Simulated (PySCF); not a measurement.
A structure optimised at PBE-D3(BJ)/def2-SVP, used in a PySCF frequency run:

```xyz
7

Au     0.0000     0.0000    -0.7382
C      0.0000     0.0000     3.7562
N      0.0000     0.0000     2.3404
C      0.0000     0.0000     1.1735
H     -0.9069    -0.5236     4.1194
H      0.0000     1.0472     4.1194
H      0.9069    -0.5236     4.1194
```
Charge +1, spin multiplicity 1.

Task: Write its SMILES, formula and point group.

Result: C[N+]#[C-]->[Au+], C2H3AuN, C3v

Task: What are its rotational constants (standard atomic weights)?

Result: 152.41, 1.2149, 1.2149 GHz
